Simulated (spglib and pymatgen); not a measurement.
**TaAg7S6: one structure**

Space group Pc (No. 7); a = 7.7062 Å, b = 7.4468 Å, c = 13.0983 Å, α = γ = 90.00°, β = 125.49°

```tsv
atom	site	symmetry	x	y	z
Ta	2a	1	0.0009	0.2525	0.0034
Ag	2a	1	0.5509	0.3534	0.3489
Ag	2a	1	0.0955	0.0874	0.3025
Ag	2a	1	0.9422	0.4696	0.2364
Ag	2a	1	0.0104	0.2877	0.4701
Ag	2a	1	0.6343	0.1199	0.7121
Ag	2a	1	0.7363	0.0403	0.5208
Ag	2a	1	0.4718	0.4298	0.0453
S	2a	1	0.7139	0.2294	0.2386
S	2a	1	0.1598	0.4878	0.1455
S	2a	1	0.4461	0.2407	0.4896
S	2a	1	0.6324	0.7393	0.3887
S	2a	1	0.1191	0.7484	0.3762
S	2a	1	0.1385	0.0043	0.6252
```

Task: Compute the powder pattern for Fe Kα radiation (λ = 1.93735 Å).

Result: Simulated powder pattern, Fe Kα, λ = 1.93735 Å (kinematic, ideal powder, no thermal factors, no anomalous dispersion; the 30 strongest lines at most, above 1 %, up to 2θ = 90°):

```json
[
 {"2θ (°)": "17.76", "I/Imax (%)": "70", "hkl": "(100)"},
 {"2θ (°)": "18.26", "I/Imax (%)": "24", "hkl": "(011)"},
 {"2θ (°)": "20.84", "I/Imax (%)": "34", "hkl": "(-1 1 1)"},
 {"2θ (°)": "20.93", "I/Imax (%)": "20", "hkl": "(002)"},
 {"2θ (°)": "31.99", "I/Imax (%)": "26", "hkl": "(021)"},
 {"2θ (°)": "33.59", "I/Imax (%)": "46", "hkl": "(-1 2 1)"},
 {"2θ (°)": "35.06", "I/Imax (%)": "35", "hkl": "(-1 0 4)"},
 {"2θ (°)": "35.15", "I/Imax (%)": "18", "hkl": "(013)"},
 {"2θ (°)": "35.30", "I/Imax (%)": "100", "hkl": "(-1 2 2)"},
 {"2θ (°)": "35.97", "I/Imax (%)": "74", "hkl": "(200)"},
 {"2θ (°)": "36.31", "I/Imax (%)": "24", "hkl": "(-2 0 4)"},
 {"2θ (°)": "37.00", "I/Imax (%)": "57", "hkl": "(022)"},
 {"2θ (°)": "38.06", "I/Imax (%)": "42", "hkl": "(112)"},
 {"2θ (°)": "38.30", "I/Imax (%)": "72", "hkl": "(-1 1 4)"},
 {"2θ (°)": "39.15", "I/Imax (%)": "65", "hkl": "(210)"},
 {"2θ (°)": "39.47", "I/Imax (%)": "39", "hkl": "(-2 1 4)"},
 {"2θ (°)": "39.83", "I/Imax (%)": "21", "hkl": "(121)"},
 {"2θ (°)": "42.42", "I/Imax (%)": "35", "hkl": "(-2 2 2)"},
 {"2θ (°)": "42.61", "I/Imax (%)": "31", "hkl": "(004)"},
 {"2θ (°)": "45.75", "I/Imax (%)": "72", "hkl": "(-3 0 4)"},
 {"2θ (°)": "46.70", "I/Imax (%)": "50", "hkl": "(122)"},
 {"2θ (°)": "49.69", "I/Imax (%)": "21", "hkl": "(-1 3 2)"},
 {"2θ (°)": "50.99", "I/Imax (%)": "18", "hkl": "(032)"},
 {"2θ (°)": "52.19", "I/Imax (%)": "27", "hkl": "(202)+(-3 1 5)"},
 {"2θ (°)": "53.22", "I/Imax (%)": "28", "hkl": "(131)"},
 {"2θ (°)": "53.35", "I/Imax (%)": "34", "hkl": "(-1 3 3)"},
 {"2θ (°)": "55.60", "I/Imax (%)": "18", "hkl": "(-3 2 2)"},
 {"2θ (°)": "60.37", "I/Imax (%)": "22", "hkl": "(-4 0 4)"},
 {"2θ (°)": "61.46", "I/Imax (%)": "29", "hkl": "(222)"},
 {"2θ (°)": "61.92", "I/Imax (%)": "41", "hkl": "(-2 2 6)"}
]
```

The structure is the DFT-relaxed one (GGA, GGA+U or r2SCAN) of Materials Project entry mp-620369. By spglib and pymatgen, symprec 0.01 Å.
